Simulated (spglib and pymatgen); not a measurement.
Na₂In: one structure

Space group C222₁ (No. 20); a = 8.7991 Å, b = 13.7233 Å, c = 11.6045 Å, α = β = γ = 90.00°

```json
[
 {"atom": "Na", "site": "4b", "symmetry": ".2.", "x": "0.0000", "y": "0.0660", "z": "0.7500"},
 {"atom": "Na", "site": "4a", "symmetry": "2..", "x": "0.4096", "y": "0.0000", "z": "0.0000"},
 {"atom": "Na", "site": "8c", "symmetry": "1", "x": "0.1972", "y": "0.3009", "z": "0.3300"},
 {"atom": "Na", "site": "8c", "symmetry": "1", "x": "0.2252", "y": "0.3776", "z": "0.0428"},
 {"atom": "Na", "site": "8c", "symmetry": "1", "x": "0.0877", "y": "0.1375", "z": "0.0829"},
 {"atom": "In", "site": "8c", "symmetry": "1", "x": "0.4567", "y": "0.2128", "z": "0.1221"},
 {"atom": "In", "site": "8c", "symmetry": "1", "x": "0.3251", "y": "0.0525", "z": "0.2755"}
]
```

Compute the powder pattern for Cu Kα radiation (λ = 1.54184 Å).

Simulated powder pattern, Cu Kα, λ = 1.54184 Å (kinematic, ideal powder, no thermal factors, no anomalous dispersion; the 30 strongest lines at most, above 1 %, up to 2θ = 90°):

```json
[
 {"2θ (°)": "11.95", "d (Å)": "7.407", "I/Imax (%)": "47", "hkl": "(110)"},
 {"2θ (°)": "14.18", "d (Å)": "6.244", "I/Imax (%)": "100", "hkl": "(111)"},
 {"2θ (°)": "15.00", "d (Å)": "5.906", "I/Imax (%)": "53", "hkl": "(021)"},
 {"2θ (°)": "15.27", "d (Å)": "5.802", "I/Imax (%)": "23", "hkl": "(002)"},
 {"2θ (°)": "19.43", "d (Å)": "4.568", "I/Imax (%)": "9.1", "hkl": "(112)"},
 {"2θ (°)": "20.04", "d (Å)": "4.431", "I/Imax (%)": "20", "hkl": "(022)"},
 {"2θ (°)": "24.03", "d (Å)": "3.704", "I/Imax (%)": "29", "hkl": "(220)"},
 {"2θ (°)": "25.99", "d (Å)": "3.429", "I/Imax (%)": "9.5", "hkl": "(113)"},
 {"2θ (°)": "31.18", "d (Å)": "2.868", "I/Imax (%)": "15", "hkl": "(310)"},
 {"2θ (°)": "31.96", "d (Å)": "2.800", "I/Imax (%)": "46", "hkl": "(133)"},
 {"2θ (°)": "32.15", "d (Å)": "2.784", "I/Imax (%)": "10", "hkl": "(311)"},
 {"2θ (°)": "33.16", "d (Å)": "2.701", "I/Imax (%)": "8.9", "hkl": "(114)"},
 {"2θ (°)": "33.50", "d (Å)": "2.675", "I/Imax (%)": "37", "hkl": "(223)"},
 {"2θ (°)": "33.54", "d (Å)": "2.672", "I/Imax (%)": "40", "hkl": "(024)"},
 {"2θ (°)": "34.03", "d (Å)": "2.635", "I/Imax (%)": "46", "hkl": "(241)"},
 {"2θ (°)": "34.22", "d (Å)": "2.620", "I/Imax (%)": "14", "hkl": "(150)"},
 {"2θ (°)": "34.89", "d (Å)": "2.571", "I/Imax (%)": "38", "hkl": "(312)"},
 {"2θ (°)": "34.96", "d (Å)": "2.567", "I/Imax (%)": "23", "hkl": "(043)"},
 {"2θ (°)": "35.11", "d (Å)": "2.556", "I/Imax (%)": "22", "hkl": "(151)"},
 {"2θ (°)": "37.12", "d (Å)": "2.422", "I/Imax (%)": "15", "hkl": "(204)"},
 {"2θ (°)": "37.23", "d (Å)": "2.415", "I/Imax (%)": "28", "hkl": "(331)"},
 {"2θ (°)": "38.13", "d (Å)": "2.360", "I/Imax (%)": "16", "hkl": "(134)"},
 {"2θ (°)": "39.10", "d (Å)": "2.304", "I/Imax (%)": "10", "hkl": "(313)"},
 {"2θ (°)": "40.19", "d (Å)": "2.244", "I/Imax (%)": "13", "hkl": "(061)"},
 {"2θ (°)": "40.74", "d (Å)": "2.215", "I/Imax (%)": "9.7", "hkl": "(115)"},
 {"2θ (°)": "44.41", "d (Å)": "2.040", "I/Imax (%)": "12", "hkl": "(314)"},
 {"2θ (°)": "54.93", "d (Å)": "1.672", "I/Imax (%)": "9.1", "hkl": "(512)"},
 {"2θ (°)": "59.44", "d (Å)": "1.555", "I/Imax (%)": "8.9", "hkl": "(425)"},
 {"2θ (°)": "60.54", "d (Å)": "1.529", "I/Imax (%)": "9.6", "hkl": "(462)"},
 {"2θ (°)": "60.61", "d (Å)": "1.528", "I/Imax (%)": "8.4", "hkl": "(265)"}
]
```

Structure: Materials Project mp-31430, relaxed with DFT. Worked out with spglib and pymatgen to 0.01 Å.
